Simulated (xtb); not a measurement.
Zn(SMe)(SiH3) (CH6SSiZn), SMILES C[S][Zn][SiH3]. All values are semi-empirical tight-binding results from xtb (GFN2-xTB unless named), good for trends rather than for accurate numbers. Geometry optimised at GFN2-xTB. The structure was generated by enumeration; whether it is a known compound was not checked. Other conformers were not sampled.

The geometry has at least one imaginary mode, so it is a saddle point at that level.

For metal compounds this method's bond lengths and energies can be far off.

```yaml
orbital_gap: 3.17 eV
```
